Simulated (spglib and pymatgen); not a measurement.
Sr₂EuNb(CuO₄)₂: a form to analyse

```cif
data_Cu8Eu4Nb4O32Sr8
_chemical_formula_sum 'Sr8 Eu4 Nb4 Cu8 O32'
_space_group_name_H-M_alt 'I4/mcm'
_space_group_IT_number 140
_space_group_name_Hall '-I 4 2c'
_cell_length_a 5.51404
_cell_length_b 5.51404
_cell_length_c 23.70575
_cell_angle_alpha 90.000
_cell_angle_beta 90.000
_cell_angle_gamma 90.000
loop_
_atom_site_label
_atom_site_type_symbol
_atom_site_symmetry_multiplicity
_atom_site_Wyckoff_symbol
_atom_site_fract_x
_atom_site_fract_y
_atom_site_fract_z
_atom_site_occupancy
Sr1 Sr 8 g 0.00000 0.50000 0.10002 1
Eu1 Eu 4 b 0.00000 0.50000 0.25000 1
Nb1 Nb 4 c 0.00000 0.00000 0.00000 1
Cu1 Cu 8 f 0.00000 0.00000 0.17844 1
O1 O 8 h 0.18062 0.31938 0.00000 1
O2 O 16 l 0.25166 0.24834 0.18431 1
O3 O 8 f 0.00000 0.00000 0.08368 1
```

Question: With the formal charges Sr +2, Eu +3, Nb +5, Cu +2, O -2, give the electrostatic site potentials and the Ewald energy per formula unit.

Answer: Ewald energy -442.18 eV per Sr2EuNb(CuO4)2 (-42664 kJ/mol). Potentials: Sr (8g) -20.02 V, Eu (4b) -28.32 V, Nb (4c) -49.93 V, Cu (8f) -27.21 V, O (8h) 26.57 V, O (16l) 20.68 V, O (8f) 22.28 V (zero of potential: the cell average). This is the point-charge term alone, without repulsion, polarisation or covalency.

Coordinates from mp-16786 of the Materials Project (computed, not measured). Analysis: spglib and pymatgen, 0.01 Å.
